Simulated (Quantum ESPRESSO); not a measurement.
```xyz
10
Lattice="0.0000 5.7050 5.7050 5.7050 0.0000 5.7050 5.7050 5.7050 0.0000" Properties=species:S:1:pos:R:3 pbc="T T T"
Rb     8.5574     8.5574     8.5574
Rb     2.8525     2.8525     2.8525
In     5.7050     5.7050     5.7050
Bi     0.0000     0.0000     0.0000
Cl     2.7277     5.7050     5.7050
Cl     8.6823     5.7050     5.7050
Cl     5.7050     2.7277     5.7050
Cl     5.7050     8.6823     5.7050
Cl     5.7050     5.7050     2.7277
Cl     5.7050     5.7050     8.6823
```
Geometry: a computed entry of the Materials Project; it was not checked against measured cells. It is Rb2InBiCl6 in Fm-3m; whether this form has been observed was not checked. Stability against distortions was not tested.

A lattice sum over point charges, one formal value an element (Rb +1, In +1, Bi +3, Cl -1), with no Sternheimer factor, costs far less than a self-consistent run. Taken along the main axis of each site's self-consistent tensor, it gives:

```
site                          V along that axis, point charges (a.u.)
----------------------------  ---------------------------------------
Cl (atoms 5, 6, 7, 8, 9, 10)                                    0.038
```

**Question.** How do the values of the PAW reconstruction of the field gradient on a scalar-relativistic PBE ground state (a modified build of Quantum ESPRESSO, JTH datasets) compare?

**Answer.** 
```csv
site,"Vzz, PAW (a.u.)",PAW over point charges
Cl,1.097,29
```
  Cores are frozen. Against all-electron runs on small test molecules, this scheme's |Vzz| missed by −3 to −9 % on Cl.
